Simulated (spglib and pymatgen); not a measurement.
MnNb$_{2}$O$_{6}$: orthorhombic, a = 14.4446 Å, b = 5.7947 Å, c = 5.1016 Å, α = 90.00°, β = 90.00°, γ = 90.00°.

### Question
Give the spacings of the planes (3 0 -2) and (3 -1 0) and the angle between them.

### Answer
d(3 0 -2) = 2.254 Å, d(3 -1 0) = 3.703 Å, angle between normals 68.9°; both lie in the zone [-2 -6 -3].

### Question
Compute d for (221) and (1 3 -1) and their interplanar angle.

### Answer
d(221) = 2.379 Å, d(1 3 -1) = 1.792 Å, angle between normals 50.3°; both lie in the zone [-5 3 4].

### Question
Give the spacings of the planes (3 2 -2) and (1 -2 3) and the angle between them.

### Answer
d(3 2 -2) = 1.779 Å, d(1 -2 3) = 1.459 Å, angle between normals 150.5°; both lie in the zone [2 -11 -8].

Structure: Materials Project mp-22100, relaxed with DFT. Worked out with spglib and pymatgen to 0.01 Å.
